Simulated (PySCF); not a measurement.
Gas-phase reaction: H3SiPH2 + 2 H = PH3 + SiH4

Energies from PySCF (xtb for GFN2), thermal terms from the rigid-rotor harmonic-oscillator model, ideal gas at 1 bar. † marks an energy on the PBE0/def2-TZVP geometry and frequencies; other levels use their own. MP2 and CCSD(T) freeze the core. Open shells (unrestricted): H (multiplicity 2); the rest are closed-shell singlets. GFN2 has no spin-polarisation term. B3LYP is the form with VWN-RPA correlation. MP2 isn't extrapolated to the basis-set limit; its ΔH°(298 K) is -397.2 kJ in def2-SVP and -405.2 kJ in def2-TZVPP. CCSD(T) isn't extrapolated to the basis-set limit; its ΔH°(298 K) is -424.9 kJ in def2-SVP and -431.4 kJ in def2-TZVPP. The harmonic model lacks anharmonicity and excited electronic states, which grow with temperature; levels with a mode under 35 cm⁻¹ are left out. Internal rotation in H3SiPH2 is treated as a harmonic vibration of one conformer, which makes the entropy rough.

| level | ΔE electronic, kJ | ΔH°(298 K), kJ | ΔS°(298 K), J/K | ΔG°(800 K), kJ |
|---|---|---|---|---|
| B3LYP/def2-TZVP† | -472 | -444 | -94 | -359 |
| BLYP/def2-TZVP† | -467 | -439 | -94 | -354 |
| CCSD(T)/def2-SVP† | -453 | -425 | -94 | -340 |
| GFN2-xTB | -572 | -543 | -98 | -456 |
| HF/def2-TZVP† | -378 | -350 | -94 | -265 |
| MP2/def2-SVP† | -425 | -397 | -94 | -313 |
| PBE/def2-TZVP† | -434 | -406 | -94 | -321 |
| PBE0/def2-QZVP† | -437 | -409 | -94 | -325 |
| PBE0/def2-SVP† | -435 | -407 | -94 | -323 |
ΔH° is lowest at GFN2-xTB and highest at HF/def2-TZVP†. No reference value is set beside these.
